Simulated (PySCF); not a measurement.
Gas-phase reaction: 2 H₃SiSiCl₃ + 2 SiH ⇌ 5 SiHCl + SiH₃Cl

Computed with PySCF and rigid-rotor harmonic-oscillator thermochemistry at 1 bar. † marks an energy on the PBE0/def2-TZVP geometry and frequencies; other levels use their own. CCSD(T) freezes the core. 6-31G* has spherical d functions here. Open shells (unrestricted): SiH (multiplicity 2, electronic degeneracy 4); the rest are closed-shell singlets. Spin-orbit splitting is ignored; it lowers the true energy and changes the entropy of SiH. B3LYP is the form with VWN-RPA correlation. H₃SiSiCl₃, SiHCl: computed as isolated molecules; such fragments, hydroxides, amides, oligomers or adducts are transient or little studied in the gas. CCSD(T) isn't extrapolated to the basis-set limit. The harmonic model lacks anharmonicity and excited electronic states, which grow with temperature; levels with a mode under 35 cm⁻¹ are left out. Internal rotation in H₃SiSiCl₃ is treated as a harmonic vibration of one conformer, which makes the entropy rough.

```
level               ΔE electronic, kJ  ΔH°(298 K), kJ  ΔS°(298 K), J/K  ΔG°(2000 K), kJ
------------------  -----------------  --------------  ---------------  ---------------
B3LYP/6-31G*                      278             261              363             -383
CCSD(T)/def2-SVP†                 321             304              358             -328
HF/def2-TZVP†                     366             349              358             -283
PBE/def2-SVP                      328             310              356             -320
ωB97X-V/def2-TZVP†                364             347              358             -285
```
ΔH° is lowest at B3LYP/6-31G* and highest at HF/def2-TZVP†. No reference value is set beside these.
